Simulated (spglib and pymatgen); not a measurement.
**Y$_{2}$Cr$_{3}$O$_{12}$: a form to analyse**

Y₂Cr₃O₁₂: orthorhombic, a = 6.2210 Å, b = 10.0932 Å, c = 30.1074 Å, α = 90.00°, β = 90.00°, γ = 90.00°.

**Question.** Compute d for (120) and (210) and their interplanar angle.

**Answer.** d(120) = 3.919 Å, d(210) = 2.973 Å, angle between normals 33.8°; both lie in the zone [0 0 -1].

**Question.** Give the spacings of the planes (011) and (111) and the angle between them.

**Answer.** d(011) = 9.570 Å, d(111) = 5.216 Å, angle between normals 57.0°; both lie in the zone [0 1 -1].

**Question.** Compute d for (-2 3 -1) and (3 0 -1) and their interplanar angle.

**Answer.** d(-2 3 -1) = 2.277 Å, d(3 0 -1) = 2.069 Å, angle between normals 136.5°; both lie in the zone [-3 -5 -9].

Structure: Materials Project mp-1362204, relaxed with DFT. Analysis: spglib and pymatgen, 0.01 Å.
